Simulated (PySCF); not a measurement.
Gas-phase reaction: InCH3 + 2 C3H7 (n-propyl) = In(CH3)3 + 4 CH2

Computed with PySCF and rigid-rotor harmonic-oscillator thermochemistry at 1 bar. † marks an energy on the PBE0/def2-TZVP geometry and frequencies. MP2 and CCSD(T) freeze the core. Open shells (unrestricted): C3H7 (n-propyl) (multiplicity 2), CH2 (multiplicity 3); the rest are closed-shell singlets. B3LYP is the form with VWN-RPA correlation. In: scalar-relativistic def2 core potential, no spin-orbit coupling. InCH3: computed as isolated molecules; such fragments, hydroxides, amides, oligomers or adducts are transient or little studied in the gas. MP2 isn't extrapolated to the basis-set limit. CCSD(T) isn't extrapolated to the basis-set limit.

CCSD(T)/def2-SVP† gives ΔH°(298 K) = 1244 kJ.

Task: What do MP2/def2-SVP†, B3LYP/def2-TZVP†, HF/def2-TZVP† give?

Result: MP2/def2-SVP†: 1243 kJ; B3LYP/def2-TZVP†: 1283 kJ; HF/def2-TZVP†: 869 kJ. For scale, ΔH°(298 K) is 1244 kJ at this level, 1286 kJ at ωB97M-V/def2-TZVP†, and runs from 869 to 1498 kJ over the 15 levels computed.
